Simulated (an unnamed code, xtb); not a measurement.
One start relaxed at several levels (xtb for GFN2-xTB, else the unnamed code in def2-TZVP; the unnamed code runs unrestricted): [Si(Me)4]+ (intended: bonds 12 C–H, 4 C–Si), positions of C1 and Si2 exchanged.

```xyz
17

C      0.0000     0.0000     0.0000
Si     0.7359    -1.4372    -1.0183
C     -1.9047    -0.1280    -0.0027
C      0.6418    -0.0982     1.7952
C      0.5270     1.6635    -0.7741
H      0.4547    -2.4008    -0.6041
H      1.8207    -1.3944    -1.0374
H      0.3902    -1.4112    -2.0474
H     -2.3566     0.6767     0.5693
H     -2.2393    -1.0651     0.4321
H     -2.3038    -0.0755    -1.0112
H      0.3587    -1.0346     2.2664
H      1.7248    -0.0282     1.8331
H      0.2414     0.7072     2.4035
H      1.6077     1.7691    -0.7882
H      0.1771     1.7523    -1.7983
H      0.1243     2.5045    -0.2177
```
Charge +1, spin multiplicity 2.

Bonds are judged by distance (1.2 times the sum of covalent radii, 1.32 for bridging hydrogen, 1.5 where pieces are held stiffly; atoms across a flat four-ring of two O, N, S or halogen bridges, and doubly bridged s-block atoms, are not joined).

The multiplicity alone is fixed; the levels may sit in different spatial states.

```
level     first stationary point  lowering from it (kcal/mol)                                                                                 final structure  point group  C–C bonds (Å)  C–Si bonds (Å)   C–H bonds (Å)  lowest mode (cm⁻¹)  rough cost (core-s, shared machine)
--------  ----------------------  ---------------------------  ----------------------------------------------------------------------------------------------  -----------  -------------  --------------  --------------  ------------------  -----------------------------------
GFN2-xTB                 minimum                          0.0  lost C–H, C–H, C–H, Si–C …; formed C–C, C–C, C–C, Si–H … (bonds: 3 C–C, 9 C–H, 1 C–Si, 3 H–Si)          C3v          1.496           2.163  1.088 to 1.095                  77                                    -
PBE                      minimum                          0.0  lost C–H, C–H, C–H, Si–C …; formed C–C, C–C, C–C, Si–H … (bonds: 3 C–C, 9 C–H, 1 C–Si, 3 H–Si)          C3v          1.504           2.187  1.098 to 1.112                 103                                  400
PBE0                     minimum                          0.0  lost C–H, C–H, C–H, Si–C …; formed C–C, C–C, C–C, Si–H … (bonds: 3 C–C, 9 C–H, 1 C–Si, 3 H–Si)          C3v          1.496      (withheld)      (withheld)          (withheld)                                  400
```

Question: Estimate the withheld PBE0 entries.

Answer: 
- PBE0, C–Si bonds (Å): 2.173
- PBE0, C–H bonds (Å): 1.091 to 1.103
- PBE0, lowest mode (cm⁻¹): 107

GFN2-xTB: The intended structure (bonds 12 C–H, 4 C–Si) lies 26.5 kcal/mol higher at this level.
GFN2-xTB: This xTB method has no spin polarisation; the multiplicity only sets the occupations.
PBE: Another start of this set ends 23.8 kcal/mol lower at this level (the intended structure, bonds 12 C–H, 4 C–Si; C3v).
PBE, PBE0: At the end point <S²> = 0.75.
PBE0: Another start of this set ends 24.5 kcal/mol lower at this level (C3H9Si + CH3, closest contact Si···C 2.25 Å; C3v).
